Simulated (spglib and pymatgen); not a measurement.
Rh(OF₃)₂ in P-1

Space group P-1 (No. 2); a = 4.925 Å, b = 5.190 Å, c = 5.239 Å, α = 92.16°, β = 99.80°, γ = 102.52°

```csv
atom,site,symmetry,x,y,z
Rh,1a,-1,0.0000,0.0000,0.0000
O,2i,1,0.5756,0.4528,0.4442
F,2i,1,0.1936,0.9287,0.3137
F,2i,1,0.3330,0.1982,0.9251
F,2i,1,0.9387,0.2984,0.1615
```

Problem. Do the factor-group analysis of the Γ-point phonons.

Solution. Point group -1, 9 atoms in the primitive cell, 27 modes. Γ = 12Ag + 15Au. Acoustic: 3Au. IR active: 12Au. Raman active: 12Ag. Silent: none. (Labels as in phonopy's character tables, standard setting.)

Structure: Materials Project mp-19790, relaxed with DFT. Worked out with spglib and pymatgen to 0.01 Å.
